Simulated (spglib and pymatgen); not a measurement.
Total pair distribution g(r) of the ideal crystal, all pairs weighted alike, broadened by a Gaussian of σ = 0.08 Å:

```json
[
 {"r (Å)": "2.5", "g(r)": "0.00"},
 {"r (Å)": "2.6", "g(r)": "0.06"},
 {"r (Å)": "2.7", "g(r)": "0.83"},
 {"r (Å)": "2.8", "g(r)": "2.41"},
 {"r (Å)": "2.9", "g(r)": "2.06"},
 {"r (Å)": "3.0", "g(r)": "2.72"},
 {"r (Å)": "3.1", "g(r)": "2.80"},
 {"r (Å)": "3.2", "g(r)": "2.26"},
 {"r (Å)": "3.3", "g(r)": "1.49"},
 {"r (Å)": "3.4", "g(r)": "1.68"},
 {"r (Å)": "3.5", "g(r)": "1.29"},
 {"r (Å)": "3.6", "g(r)": "1.30"},
 {"r (Å)": "3.7", "g(r)": "1.50"},
 {"r (Å)": "3.8", "g(r)": "0.74"},
 {"r (Å)": "3.9", "g(r)": "0.19"},
 {"r (Å)": "4.0", "g(r)": "0.01"},
 {"r (Å)": "4.1", "g(r)": "0.00"},
 {"r (Å)": "4.2", "g(r)": "0.00"},
 {"r (Å)": "4.3", "g(r)": "0.01"},
 {"r (Å)": "4.4", "g(r)": "0.10"},
 {"r (Å)": "4.5", "g(r)": "0.57"},
 {"r (Å)": "4.6", "g(r)": "2.38"},
 {"r (Å)": "4.7", "g(r)": "4.22"},
 {"r (Å)": "4.8", "g(r)": "1.94"},
 {"r (Å)": "4.9", "g(r)": "0.21"},
 {"r (Å)": "5.0", "g(r)": "0.00"},
 {"r (Å)": "5.1", "g(r)": "0.00"},
 {"r (Å)": "5.2", "g(r)": "0.00"},
 {"r (Å)": "5.3", "g(r)": "0.03"},
 {"r (Å)": "5.4", "g(r)": "0.36"},
 {"r (Å)": "5.5", "g(r)": "1.31"},
 {"r (Å)": "5.6", "g(r)": "2.34"},
 {"r (Å)": "5.7", "g(r)": "2.02"},
 {"r (Å)": "5.8", "g(r)": "1.59"},
 {"r (Å)": "5.9", "g(r)": "1.31"},
 {"r (Å)": "6.0", "g(r)": "1.59"}
]
```

Q: Which structure gives this pair distribution?
A. Sm3(AgSn)4, Immm (No. 71), a = 4.6207 Å, b = 7.3709 Å, c = 15.4114 Å, α = β = γ = 90.00°
B. SmSnRh, P-62m (No. 189), a = b = 7.5011 Å, c = 4.0183 Å, α = β = 90.00°, γ = 120.00°
C. SmSnPt, P-62m (No. 189), a = b = 7.5542 Å, c = 4.0857 Å, α = β = 90.00°, γ = 120.00°
D. SmSnAu, P6₃mc (No. 186), a = b = 4.7182 Å, c = 7.5852 Å, α = β = 90.00°, γ = 120.00°

A: D, SmSnAu, P6₃mc (No. 186), a = b = 4.7182 Å, c = 7.5852 Å, α = β = 90.00°, γ = 120.00°

Other candidates: SmSnRh, DFT-relaxed, Materials Project mp-1080129; Sm3(AgSn)4, DFT-relaxed, Materials Project mp-1205500; SmSnPt, DFT-relaxed, Materials Project mp-21007.

Coordinates from mp-4304 of the Materials Project (computed, not measured). (spglib and pymatgen; tolerance 0.01 Å.)
